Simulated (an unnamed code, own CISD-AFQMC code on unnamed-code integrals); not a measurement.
HAlF, SMILES `[F][AlH-]` (excited triplet) (charge -1, multiplicity 3). This triplet is an excited state, 1.08 eV above the relaxed singlet at the level composite: frozen-core CCSD(T) with HF/aug-cc-pVQZ and the correlation energy extrapolated as X^-3 from aug-cc-pVTZ and aug-cc-pVQZ, plus CCSDT(Q) minus CCSD(T) in aug-cc-pVDZ // B3LYP-D3(BJ)/def2-TZVPD (unnamed code).

Cartesian coordinates (Å):
SMILES: [F][AlH-]
```xyz
3

F      1.4386    -0.2581     0.0000
Al    -0.0606     0.6028     0.0000
H     -1.3780    -0.3448     0.0000
```
Charge -1, spin multiplicity 3.

Frozen-core energies in aug-cc-pVDZ from the unnamed code at a geometry from B3LYP-D3(BJ)/def2-TZVPD; the HF reference has <S^2> = 2.00 and the T1 diagnostic is 0.019.

```json
[
 {"level": "HF", "energy (Ha)": "-341.98513"},
 {"level": "MP2", "energy (Ha)": "-342.25225"},
 {"level": "CCSD", "energy (Ha)": "-342.26567"}
]
```

Estimate the energies of CCSD(T), CCSDT, phaseless AFQMC, CISD trial (own CISD-AFQMC code on the unnamed code integrals; ±0.22 mHa) and CCSDT(Q), and give each level's difference from CCSDT(Q).


```tsv
level	energy (Ha)	difference from CCSDT(Q) (mHa)
MP2	-342.25225	21.26
CCSD	-342.26567	7.85
CCSD(T)	-342.27237	1.14
CCSDT	-342.27310	0.41
phaseless AFQMC, CISD trial (own CISD-AFQMC code on the unnamed code integrals; ±0.22 mHa)	-342.27304	0.47
CCSDT(Q)	-342.27351	0.00
```
